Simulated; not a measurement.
System: wurtzite AlN(10-10), 3 double layers in a 9.3 x 10.0 Å surface cell, sampled on 1x1x1. Geometries come from PBE-D3(BJ) (plane waves to 420 eV, PAW). The slab states are spin-polarised. Static barriers from climbing-image NEB or a saddle search; ends from one prepared geometry each; cell and mesh not converged. The saddle order is not shown.

Consider this step: Ga adatom hops by one surface period along a (3.1 Å).

### Question
The k mesh is made denser (doubled along each surface axis, or two more points from three on) for single points on the same geometries. What does that buy, and at what cost?

### Answer
The barrier goes from 0.07 eV to 0.08 eV and the reaction energy from 0.00 eV to 0.00 eV, for roughly 4 times the cost of a single point.

The cell's magnetic moment is 1.0 μB at the start and 1.0 μB at the end. The end is a site of the same kind as the start; an exactly equivalent site would give a reaction energy of zero.
